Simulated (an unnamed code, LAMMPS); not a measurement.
# Which site? a vacancy of O in glassy 73GeO2-27Al2O3 (mol %) (117 atoms), part 2 of 3

Aim: make a vacancy of O at several sites of glassy 73GeO2-27Al2O3 (mol %) (117 atoms), relax each, and compare their energies.

unnamed code; Kohn-Sham DFT, PBE, PAW (set soft_2), plane waves.

The cell: 24 Ge, 18 Al and 75 O. The quench rate of 10 K/ps far exceeds what a furnace or splat quench reaches. The starting topology of bonds comes from the classical model. Sampling is at Γ alone, for a cell whose shortest periodic width is 12 Å.

So far. Step 2 (Single point at the start): The r.m.s. force at the start is 1.1 eV/Å. Step 3 (Relaxation): The relaxation converged after 14 steps, 12.5 eV below its start, with a largest force component of 0.024 eV/Å.

## 4. Single point at the relaxed geometry

One more single point at the end of the walk gives the fuller output and checks the residual forces.

input.yaml reads:

```yaml
crystal:
  lattice:
    - [11.77598, 0.0, 0.0]
    - [0.0, 11.77598, 0.0]
    - [0.0, 0.0, 11.77598]
  atoms:
    - { symbol: Ge, position: [0.79774, 0.58206, 0.30614] }
    - { symbol: Ge, position: [0.29148, 0.95262, 0.99273] }
    - { symbol: Ge, position: [0.92045, 0.16177, 0.4255] }
    - { symbol: Ge, position: [0.40624, 0.50732, 0.35909] }
    - { symbol: Ge, position: [0.50858, 0.80973, 0.85479] }
    - { symbol: Ge, position: [0.34343, 0.02434, 0.66414] }
    [... 105 atom lines left out ...]
    - { symbol: O, position: [0.7554, 0.30551, 0.0231] }
    - { symbol: O, position: [0.86792, 0.52602, 0.43381] }
    - { symbol: O, position: [0.88206, 0.95159, 0.6484] }
    - { symbol: O, position: [0.61968, 0.50727, 0.05942] }
    - { symbol: O, position: [0.9283, 0.29678, 0.48353] }
    - { symbol: O, position: [0.32583, 0.93439, 0.13792] }
kpoints:
  mp_grid: { grid: [1, 1, 1] }
hamiltonian:
  xc: pbe
scf:
  occupations: { method: fixed }
output:
  forces: true
  stress: true
  populations: intrinsic
  dos:
    method: { smearing: { sigma: 0.15 } }
    de: 0.1
    projected: { site_lists: { Al: [Al], Ge: [Ge], O: [O] } }
  eigenvalues: true
  write_density: true
  write_potential: true
  volumetric_format: npy
```

Run with:

```sh
$ dft run input.yaml --threads 4 --pin off --max-ram 8192MiB --backend cpu --events-out ev --progress --plain --runs-dir out
```

Numbers of over 12 decimals in the logs are rounded to 6 here.

The log of the run:

```text
[...]
Crystal: 117 atoms, lattice volume = 1633.019 Å³
Basis set: ecut = 420 eV, 31919 PW (Γ), exchange–correlation on 160×160×160 points (8 copies of the dense FFT grid, shifted against one another)
Bands: 537, of which v1, the nominal top of the filled ones, is band 420 counted from 1 (419 counted from 0)
Symmetry: 1 space group operations
[...]
k-points: 1
[...]
SCF iter   1: F=—  HF=-155360.159591 eV  |F-HF|=—  |Δ(HF+E_count)|=         —  Δρ=2.40e-3  dr2=1.00e-1  ethr=1.77e-3  ⟨swp⟩=5.0  Hψ=1787  notcnv=0  defer=114
[...]
SCF iter   9: F=-155360.181710 eV  HF=-155360.181710 eV  |F-HF|=1.09e-8  |Δ(HF+E_count)|=   2.64e-7  Δρ=2.07e-6  dr2=6.49e-8  ethr=1.19e-11  ⟨swp⟩=19.0  Hψ=4404  notcnv=0
SCF 1 converged in 9 iterations: F = -155360.181710 eV  dr2 = 6.49e-8
[...]
SCF converged after 9 iterations
Free energy (F): -155360.181710 eV
[...]
Internal energy: -155360.181710 eV  (E = F + TS)
E sigma→0 (E₀):  -155360.181710 eV
Fermi energy:    3.659004 eV
[...]
--- Forces (eV/Å), atoms counted from 1 ---
  atom   1  Ge     0.00002879    -0.00518479     0.00179600
  atom   2  Ge     0.02337262    -0.01057589     0.01116838
  atom   3  Ge    -0.00545798     0.00204419    -0.00183646
  atom   4  Ge     0.00593858    -0.00642140    -0.00531500
  atom   5  Ge    -0.00303659    -0.00186065     0.01121717
  atom   6  Ge    -0.01343649    -0.01419977     0.01323280
  atom   7  Ge     0.01198647     0.00957912    -0.01482927
  atom   8  Ge     0.00178195     0.00128566    -0.00187552
  atom   9  Ge    -0.00004665     0.00032414     0.00173893
  atom  10  Ge     0.00200584     0.00573200    -0.00234351
  atom  11  Ge    -0.00209365     0.00246121    -0.00023479
  atom  12  Ge     0.00257465    -0.00735189    -0.00794560
  atom  13  Ge    -0.00126355    -0.00111551    -0.00004908
  atom  14  Ge     0.00157660     0.00153630     0.00446224
[...]
atom 116  O      0.00346552     0.00597533    -0.00406699
  atom 117  O     -0.00803613    -0.00818218    -0.00419376
  max |Σ_I F_I| component: 8.99e-5 eV/Å
--- Stress (GPa, compression-positive) ---
        0.348612      -0.940050       0.578711
       -0.940061       0.413456       0.360807
        0.578707       0.360815      -0.358652
  P = ⅓ Tr σ = 0.1345 GPa (1.345 kbar)
--- Band table (eV) ---
[...]
--- intrinsic populations: 117 sites ---
  site symbol       q [e]
     0     Ge     12.4160
     1     Ge     12.3953
     2     Ge     12.4285
[...]
116      O      6.7790
  spilling = -0.000000 (of n_electrons = 840.000000)
```

It took 32 s on 4 threads of Intel Xeon Platinum 8488C (Sapphire Rapids), shared host; peak memory 2.6 GiB.

The run gave:

```yaml
free_energy: -155360.1817 eV
free_energy_per_atom: -1327.8648 eV/atom
scf_cycles: 9
pressure: 0.1345 GPa
r_m_s_force_component: 0.00575 eV/Å
longest_force: 0.02798 eV/Å
fermi_energy: 3.659 eV
spacing_of_highest_filled_and_lowest_empty_level: 2.348 eV
```

Intrinsic-atomic-orbital charges by element and coordination:

| element | coordination | atoms | mean charge (e) | spread | least | most |
| --- | --- | --- | --- | --- | --- | --- |
| Al | all | 18 | 1.35 | 0.023 | 1.32 | 1.40 |
| Al | 4 | 13 | 1.36 | 0.0167 | 1.34 | 1.40 |
| Al | 5 | 5 | 1.32 | 0.0035 | 1.32 | 1.33 |
| Ge | all | 24 | 1.58 | 0.0165 | 1.54 | 1.60 |
| O | all | 75 | -0.829 | 0.05 | -0.946 | -0.752 |
| O | 2 | 53 | -0.815 | 0.0429 | -0.946 | -0.752 |
| O | 3 | 21 | -0.864 | 0.0504 | -0.940 | -0.781 |
| O | 4 | 1 | -0.840 | 0 | -0.840 | -0.840 |

States in the cell by windows of 1 eV, zero at the Fermi level; the larger projections on atomic orbitals stand beside the total:

| from (eV) | to (eV) | total | O p | Ge p | Ge s | O s |
| --- | --- | --- | --- | --- | --- | --- |
| -18 | -17 | 52.4 | 0.6 | 4.7 | 2.0 | 39.9 |
| -17 | -16 | 50.4 | 0.3 | 5.8 | 0.3 | 39.6 |
| -16 | -15 | 1.7 | 0.0 | 0.1 | 0.0 | 1.4 |
| -15 | -10 | 0.0 | 0.0 | 0.0 | 0.0 | 0.0 |
| -10 | -9 | 7.6 | 4.3 | 0.2 | 2.6 | 0.4 |
| -9 | -8 | 14.2 | 8.2 | 0.5 | 4.2 | 0.9 |
| -8 | -7 | 15.2 | 9.3 | 0.9 | 3.3 | 1.0 |
| -7 | -6 | 22.7 | 15.8 | 1.6 | 1.9 | 0.9 |
| -6 | -5 | 38.7 | 28.8 | 4.9 | 0.6 | 0.7 |
| -5 | -4 | 56.1 | 43.5 | 6.9 | 0.4 | 1.0 |
| -4 | -3 | 51.8 | 43.1 | 3.4 | 0.2 | 1.3 |
| -3 | -2 | 71.1 | 63.2 | 3.0 | 0.2 | 1.8 |
| -2 | -1 | 106.4 | 100.5 | 1.7 | 0.2 | 1.2 |
| -1 | 0 | 64.7 | 62.3 | 0.5 | 0.1 | 0.4 |
| 0 | 1 | 1.6 | 1.5 | 0.0 | 0.0 | 0.0 |
| 1 | 2 | 0.0 | 0.0 | 0.0 | 0.0 | 0.0 |
| 2 | 3 | 2.0 | 0.3 | 0.0 | 0.8 | 0.4 |
| 3 | 4 | 8.9 | 2.4 | 0.8 | 3.4 | 1.4 |
| 4 | 5 | 15.3 | 3.9 | 1.6 | 5.4 | 2.3 |

With fixed occupations the program's Fermi level is the highest filled level; weight inside the gap is the broadening of levels at its edges.

Between -26 and -18 eV lie 285 more states.

The levels nearest the highest filled one (over half full), pooled over k-points and spins:

| level less the highest filled one (eV) | occupation |
| --- | --- |
| -0.297 | 2 |
| -0.208 | 2 |
| -0.182 | 2 |
| -0.106 | 2 |
| -0.0424 | 2 |
| 0 | 2 |
| 2.35 | 0 |
| 3.41 | 0 |
| 3.54 | 0 |
| 3.72 | 0 |
| 3.91 | 0 |
| 4.02 | 0 |

Valence density in the bc plane at fractional x = 0.003, with atoms of Ge and Al and O within 0.2 Å of it. It is the smooth field of the valence electrons, not physical close to the nuclei.

Ten steps, logarithmic in the rise over the least value, from '0' (0 e/Å³) to '9' (24 e/Å³), each cell a mean:
```
000000000001269841001246531000011
000000000001234310001367641000011
000000000012454210000245421000000
001110000124676310000112211111100
123321000013555210000000013454210
134542111111222100000000023565310
124431112221100000000011112343210
011211012322100110000122111111000
000000011221101111101234311000000
000000000000000111111234321111100
012221000000000011001122211122100
124432101111000000000111000111100
124442111221000000112210000122110
012222111110000000123321001345321
000111100000000000123321001466421
000011110000000000011210001244310
000012211000000000000000000111100
000012321100000000000000000111000
000012454210000000000000001111000
001122576322210000000000002343200
123432343356531000000000013676310
134542112366631100000000013565311
023321000234434321000000011232110
011100000012369842100112211111100
```
Columns run along b (11.8 Å), rows up along c (11.8 Å). Atoms in or near the plane, at fractional coordinates: Ge at (0.44, 0.99), Al at (0.58, 0.52), Al at (0.70, 0.78), Al at (0.23, 0.82), Al at (0.98, 0.03), O at (0.71, 0.93), O at (0.40, 0.84), O at (0.34, 0.11), O at (0.86, 0.13).

Electrostatic potential energy in the bc plane at fractional x = 0.003, with atoms of Ge and Al and O within 0.2 Å of it. With pseudopotentials it is smooth inside the atoms' cores, unlike the true potential.

Ten even steps from '0' (-31 eV) to '9' (10 eV), each cell a mean:
```
468999999997400026899841278888754
788999988898743358999710059999887
889987655688424789999852489999988
788986465475000699998765679999876
467785566467313899987556557436644
453267555677655678887457555102544
675478888886455468887644568657765
899999998886455468898877889999988
999988899998644578888875888888999
999988899999887887656765787667899
999888999999998875455578886556899
985358899999999874575578987667888
885247789999999886455689998888888
888766689999999998876689999733677
888877789999999999997799999500488
999988899999999999999999999844799
999999889999999999999999988888999
999998767899999999999999987778899
999986212589999999999999988778999
999984100378999999999999998636899
887566312410289999999999996000688
564248777600058889999999887201555
646789999964432358999998877777556
647999999997400016899998877887556
```
Columns run along b (11.8 Å; values clipped at the 3rd and 97th percentile), rows up along c (11.8 Å). Atoms in or near the plane, at fractional coordinates: Ge at (0.44, 0.99), Al at (0.58, 0.52), Al at (0.70, 0.78), Al at (0.23, 0.82), Al at (0.98, 0.03), O at (0.71, 0.93), O at (0.40, 0.84), O at (0.34, 0.11), O at (0.86, 0.13).

The highest filled and lowest empty levels differ by 2.35 eV (at Γ alone); a semilocal functional tends to put such gaps too low. In a disordered cell it changes from sample to sample, and tail or defect levels can set it. Mean intrinsic-atomic-orbital charges: Al +1.35, Ge +1.58, O -0.83 e. The largest share in the top eV of filled states is O p (97 % of the projected weight), and in the lowest eV of empty states Ge s (40 % of the projected weight).

## 5. Vacancy of O, site O102

The site has 2 bonded neighbours (AlGe) at 1.78 Å on average, by cutoffs that count no bonds between two metal atoms or like ions. The change is made in the relaxed cell and the atoms are relaxed again, with spin allowed.

input.yaml reads:

```yaml
crystal:
  lattice:
    - [11.77598, 0.0, 0.0]
    - [0.0, 11.77598, 0.0]
    - [0.0, 0.0, 11.77598]
  atoms:
    [... atom lines 1 to 98 left out ...]
    - { symbol: O, position: [0.68448, 0.99041, 0.06625] }
    - { symbol: O, position: [0.17977, 0.76775, 0.26783] }
    - { symbol: O, position: [0.25765, 0.9298, 0.74419] }
    - { symbol: O, position: [0.53756, 0.74881, 0.48786] }
    - { symbol: O, position: [0.14902, 0.67724, 0.7453] }
    - { symbol: O, position: [0.03459, 0.84853, 0.7667] }
    - { symbol: O, position: [0.31891, 0.09466, 0.96148] }
    [... atom lines 106 to 116 left out ...]
magnetization:
  spin_polarized: true
kpoints:
  mp_grid: { grid: [1, 1, 1] }
hamiltonian:
  xc: pbe
scf:
  occupations: { method: fermi_dirac, width: 0.025 }
  lower_state_search: "off"
output:
  forces: true
  eigenvalues: true
relax:
  f_tol: 0.05
  max_steps: 90
```

The log of the run:

```text
[...]
Crystal: 116 atoms, lattice volume = 1633.019 Å³
Basis set: ecut = 420 eV, 31919 PW (Γ), exchange–correlation on 160×160×160 points (8 copies of the dense FFT grid, shifted against one another)
Bands: 534, of which v1, the nominal top of the filled ones, is band 417 counted from 1 (416 counted from 0)
Symmetry: 1 space group operations
[...]
k-points: 1
[...]
Starting moments: Σ|m| = 1.2 μB on 2 of 116 sites
[...]
SCF iter   1: F=—  HF=-154833.708013 eV  |F-HF|=—  |Δ(HF+E_count)|=         —  Δρ=5.20e-2 (↑5.06e-2 ↓5.20e-2)  dr2=1.42e2  dr2_m=7.59e-1  M=0.000 μB ∫|m|=0.179 μB  β_m=0.30  ethr=3.10e-3  ⟨swp⟩=6.0  Hψ=4247  notcnv=0  defer=59
[...]
spin=Collinear: Resta preconditioning applied to the charge; magnetization (m = ρ↑ − ρ↓) channel mixes plain (no charge-response kernel on spin).
SCF iter   2: F=—  HF=-154801.779630 eV  |F-HF|=—  |Δ(HF+E_count)|=    3.19e1  Δρ=2.91e-2 (↑2.81e-2 ↓2.91e-2)  dr2=3.96e1  dr2_m=3.73e-1  M=0.000 μB ∫|m|=0.166 μB  β_m=0.30  ethr=3.10e-3  ⟨swp⟩=2.0  Hψ=1887  notcnv=0  defer=222
[...]
SCF iter   6: F=—  HF=-154790.798593 eV  |F-HF|=—  |Δ(HF+E_count)|=   8.92e-2  Δρ=1.49e-3 (↑1.49e-3 ↓1.37e-3)  dr2=2.30e-2  dr2_m=2.25e-2  M=0.000 μB ∫|m|=0.058 μB  β_m=0.30  ethr=1.31e-5  ⟨swp⟩=2.0  Hψ=1632  notcnv=0  defer=226
[...]
spin-set hold released at iteration 6 (site moments contracting): the magnetisation degrees of freedom join the quasi-Newton model from the next iteration; the mixer history was flushed
SCF iter   7: F=—  HF=-154790.809728 eV  |F-HF|=—  |Δ(HF+E_count)|=   1.11e-2  Δρ=1.08e-3 (↑1.08e-3 ↓9.81e-4)  dr2=1.38e-2  dr2_m=1.12e-2  M=0.000 μB ∫|m|=0.046 μB  β_m=0.65  ethr=2.76e-6  ⟨swp⟩=1.0  Hψ=1068  notcnv=0  defer=226
[...]
SCF iter  11: F=-154790.832556 eV  HF=-154790.832559 eV  |F-HF|=2.59e-6  |Δ(HF+E_count)|=   4.98e-5  Δρ=1.35e-5 (↑1.35e-5 ↓1.15e-5)  dr2=8.44e-6  dr2_m=2.17e-7  M=0.000 μB ∫|m|=0.001 μB  ethr=7.49e-9  ⟨swp⟩=12.5  Hψ=5725  notcnv=0
WARN: the starting moments were not kept: the SCF closed with an absolute magnetisation of 1.2e-3 μB, where they sum to 1.2 μB in size (2 sites). That is at most 0.1 of that sum. Measured as dr2_m measures the in/out step, that magnetisation stands 1.4e-7 eV from none, [...]
SCF 1 converged in 11 iterations: F = -154790.832556 eV  dr2 = 8.44e-6
[...]
relax step   1: F+E_penalty+E_count = -154790.83255631 eV  Δ(F+E_penalty+E_count) = +0.000e0 eV  max|allowed force component| = 2.408e0 eV/Å  Δτ_max = 0.0000 Å  (11 SCF iters, dr2 threshold 6.25e-5 eV, accepted)
[... from here on, the SCF cycles and remarks between the steps are left out ...]
relax step   2: F+E_penalty+E_count = -154791.34470272 eV  Δ(F+E_penalty+E_count) = -5.121e-1 eV  max|allowed force component| = 1.316e0 eV/Å  Δτ_max = 0.1946 Å  (6 SCF iters, dr2 threshold 1.00e-4 eV, accepted)
relax step   3: F+E_penalty+E_count = -154791.66093551 eV  Δ(F+E_penalty+E_count) = -3.162e-1 eV  max|allowed force component| = 2.442e-1 eV/Å  Δτ_max = 0.1947 Å  (6 SCF iters, dr2 threshold 1.00e-4 eV, accepted)
relax step   4: F+E_penalty+E_count = -154791.71922476 eV  Δ(F+E_penalty+E_count) = -5.829e-2 eV  max|allowed force component| = 1.538e-1 eV/Å  Δτ_max = 0.0631 Å  (7 SCF iters, dr2 threshold 3.73e-6 eV, accepted)
relax step   5: F+E_penalty+E_count = -154791.76468499 eV  Δ(F+E_penalty+E_count) = -4.546e-2 eV  max|allowed force component| = 2.274e-1 eV/Å  Δτ_max = 0.2000 Å  (10 SCF iters, accepted)
relax step   6: F+E_penalty+E_count = -154791.78378441 eV  Δ(F+E_penalty+E_count) = -1.910e-2 eV  max|allowed force component| = 1.017e-1 eV/Å  Δτ_max = 0.0562 Å  (6 SCF iters, dr2 threshold 2.05e-5 eV, accepted)
relax step   7: F+E_penalty+E_count = -154791.73586773 eV  Δ(F+E_penalty+E_count) = +4.792e-2 eV  max|allowed force component| = 4.023e-1 eV/Å  Δτ_max = 0.2000 Å  (10 SCF iters, rejected (line search))
relax step   8: F+E_penalty+E_count = -154791.80515493 eV  Δ(F+E_penalty+E_count) = -2.137e-2 eV  max|allowed force component| = 3.976e-2 eV/Å  Δτ_max = 0.0969 Å  (10 SCF iters, accepted)
relax step   9: F+E_penalty+E_count = -154791.81103848 eV  Δ(F+E_penalty+E_count) = -5.884e-3 eV  max|allowed force component| = 6.990e-2 eV/Å  Δτ_max = 0.0818 Å  (9 SCF iters, accepted)
relax step  10: F+E_penalty+E_count = -154791.81416907 eV  Δ(F+E_penalty+E_count) = -3.131e-3 eV  max|allowed force component| = 4.357e-2 eV/Å  Δτ_max = 0.0220 Å  (8 SCF iters, accepted)
SCF converged after 8 iterations
Magnetization: 0.0000 μB (417.0000 up, 417.0000 down)
Absolute magnetization: 0.0000 μB (∫|ρ↑−ρ↓|, with the PAW one-centre terms)
[...]
Per-site moments (μB) at R_I (Å): [(2.7084300233093395e-8, 0.749593), (-2.2415811196877724e-10, 0.717673), (4.113116666295813e-12, 0.712180), (2.716999480433399e-10, 0.715802), (-1.1973046486487024e-10, [...]
Free energy (F): -154791.814169 eV
[...]
Internal energy: -154791.814169 eV  (E = F + TS)
E sigma→0 (E₀):  -154791.814169 eV
Fermi energy:    4.897934 eV
[...]
Σ components = -154791.814169   (vs F -154791.814169, Δ=0.00e0)
--- Forces (eV/Å), atoms counted from 1 ---
  atom   1  Ge     0.00417182    -0.00942263    -0.02230812
  atom   2  Ge    -0.01135444    -0.01396599     0.01625237
  atom   3  Ge     0.00492853     0.00642473    -0.00722051
  atom   4  Ge     0.01914836    -0.00585450    -0.02418510
[...]
atom 116  O     -0.01941712     0.00418627     0.01900046
  max |Σ_I F_I| component: 8.12e-5 eV/Å
--- Band table (eV) ---
[...]
--- Relaxed structure (10 steps of the walk, 9 accepted, 0 SCFs on fresh bases) ---
  F+E_penalty+E_count = -154791.81416907 eV   max|allowed force component| = 4.357e-2 eV/Å
  atoms:
    - { symbol: Ge, position: [0.770533, 0.597136, 0.328722] }
    - { symbol: Ge, position: [0.289614, 0.952101, 0.985379] }
    - { symbol: Ge, position: [0.920694, 0.161470, 0.426047] }
    - { symbol: Ge, position: [0.414399, 0.510640, 0.350546] }
[...]
- { symbol: O, position: [0.324707, 0.936358, 0.131402] }
```

Wall time 7.8 min (4 threads); peak memory 4.4 GiB.

The program notes that starting moments were not kept.

The relaxation converged after 10 steps, 0.982 eV below its start, with a largest force component of 0.044 eV/Å.

The surroundings of the place of the removed atom, after relaxation: 10 atoms, nearest first, with positions taken from that point. Atoms keep their numbers of the cell before the removal, where the removed atom was number 102.

| atom | x | y | z | distance (Å) | bonds |
| --- | --- | --- | --- | --- | --- |
| Ge1 | 0.97 | -0.68 | -0.56 | 1.31 | 3 |
| Al26 | -0.05 | 0.59 | 1.73 | 1.83 | 3 |
| O103 | -1.76 | 1.02 | 1.26 | 2.39 | 3 |
| Ge7 | -2.08 | 1.19 | -0.57 | 2.46 | 4 |
| O91 | -0.72 | 1.91 | -1.40 | 2.48 | 2 |
| O79 | 2.18 | 0.41 | -1.48 | 2.67 | 2 |
| O86 | -2.34 | -0.43 | -1.22 | 2.67 | 2 |
| O113 | 2.17 | -1.52 | 0.72 | 2.74 | 3 |
| O90 | 0.95 | 2.06 | 1.65 | 2.80 | 3 |
| O50 | 0.90 | -2.22 | -1.53 | 2.84 | 2 |

The column of bonds counts only the pairs O-Ge within 2.27 Å, O-Al within 2.27 Å; other neighbours, such as metal atoms beside each other in a compound, aren't counted, and periodic images can show an atom twice.

The largest move is 0.52 Å, by O91.

(Continued in part 3 of 3.)

[Logs are printed without paths, hosts, clocks, repeated set-up lines and the standing remarks that a program may print on its own settings, such as how far it seeks lower states.]

[Hosts, paths, dates, database ids (printed as entryN), source tags and the programs' standing remarks are cut or masked in the printed files.]
